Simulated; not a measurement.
Potential energy surface of H2B, doublet: symmetric bend, bond length relaxed. Scanned: H-B-H angle. Other coordinates (B-H bond length) were minimised at PBE0/def2-TZVP.

- CCSD(T)/cc-pVDZ = CCSD(T) on UHF/cc-pVDZ, frozen core
- UKS-B3LYP/cc-pVDZ = unrestricted B3LYP/cc-pVDZ run with an electronic-structure code
- UKS-PBE/cc-pVDZ = unrestricted PBE/cc-pVDZ
- UKS-BLYP/cc-pVDZ = unrestricted BLYP/cc-pVDZ run with an electronic-structure code
- NEVPT2/cc-pVDZ = unnamed code with SC NEVPT2 on CASSCF(5,6)/cc-pVDZ, frozen core
- MRCISD+Q/cc-pVDZ = unnamed code with FIC MRCISD+Q on CASSCF(5,6)/cc-pVDZ, frozen core
- NEVPT4(SD)/cc-pVDZ = unnamed code with FIC NEVPT4(SD) on CASSCF(5,6)/cc-pVDZ, frozen core
- CCSDT(Q)/cc-pVDZ = CCSDT(Q) on UHF/cc-pVDZ, frozen core
- FCI/cc-pVDZ = full CI/cc-pVDZ, frozen core run with an electronic-structure code

Cost and accuracy over the 12 points of the scan, with FCI/cc-pVDZ as yardstick. Costs are rough ratios of core time on shared cores, each with its mean field (Kohn-Sham runs search longer for lower solutions than correlated ones do); the miss is the largest error against full CI of the profile after the mean shift, in eV.

Problem. Which is the cheapest of these levels that stays within 0.013 eV of FCI/cc-pVDZ?

Solution. CCSD(T)/cc-pVDZ.

| level | relative cost | largest error |
|---|---|---|
| CCSD(T)/cc-pVDZ | 1 | 0.005 |
| UKS-B3LYP/cc-pVDZ | 1 | 0.053 |
| UKS-PBE/cc-pVDZ | 1 | 0.113 |
| UKS-BLYP/cc-pVDZ | 1 | 0.075 |
| NEVPT2/cc-pVDZ | 1 | 0.014 |
| MRCISD+Q/cc-pVDZ | 3 | 0.012 |
| NEVPT4(SD)/cc-pVDZ | 3 | 0.011 |
| CCSDT(Q)/cc-pVDZ | 9 | 0.000 |

Costs within a factor of two of each other count as equal.

The scan ran from 180.0 to 60.0; beyond the range shown the relaxed coordinates jump or full CI changes its symmetry label.
